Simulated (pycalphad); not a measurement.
Effect of Zn content in Al-Cu-Zn

CALPHAD calculation (pycalphad, COST 507 light-alloy database (1999)), 1 atm. The data set is of 1999 and partly superseded. The system is extrapolated from its subsystems; higher-order compounds may be missing. Amounts are mole fractions of atoms. Diffusion is slow at the low end, where real alloys seldom reach equilibrium.

One of these alloys has its liquidus at 594 °C, its solidus at 516 °C, and holds fcc 0.72, ALCU_THETA 0.23, hcp (Zn) 0.05 at 107 °C. Which?
A) Al-7.64Cu-6.18Zn (at.%)
B) Al-7.64Cu-18.54Zn (at.%)
C) Al-7.64Cu-1.55Zn (at.%)
D) Al-7.64Cu-12.36Zn (at.%)
E) Al-7.64Cu-4.64Zn (at.%)

A, Al-7.64Cu-6.18Zn (at.%). The others: Al-7.64Cu-1.55Zn (at.%), liquidus 609, solidus 530; Al-7.64Cu-4.64Zn (at.%), liquidus 599, solidus 516; Al-7.64Cu-12.36Zn (at.%), liquidus 574, solidus 535; Al-7.64Cu-18.54Zn (at.%), liquidus 556, solidus 545

Database names, with the compositions (at.%) that they take in these runs: ALCU_THETA: Al 67 Cu 32.
